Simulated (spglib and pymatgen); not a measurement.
**Y2Ga2Fe15 in R-3m**

Space group R-3m, hexagonal axes (No. 166); a = 8.4542 Å, b = 8.4542 Å, c = 12.4938 Å, α = 90.00°, β = 90.00°, γ = 120.00°

```tsv
atom	site	symmetry	x	y	z
Y	6c	3m	0.0000	0.0000	0.3473
Ga	6c	3m	0.0000	0.0000	0.1028
Fe	9d	.2/m	0.5000	0.5000	0.5000
Fe	18f	.2	0.0000	0.2994	0.0000
Fe	18h	.m	0.0009	0.5004	0.1588
```

Do the factor-group analysis of the Γ-point phonons.

Point group -3m, 19 atoms in the primitive cell, 57 modes. Γ = 5A1g + 3A2g + 8Eg + 3A1u + 8A2u + 11Eu. Acoustic: A2u + Eu. IR active: 7A2u + 10Eu. Raman active: 5A1g + 8Eg. Silent: 3A2g + 3A1u. (Labels as in phonopy's character tables, standard setting.)

Coordinates from mp-1188725 of the Materials Project (computed, not measured). Worked out with spglib and pymatgen to 0.01 Å.
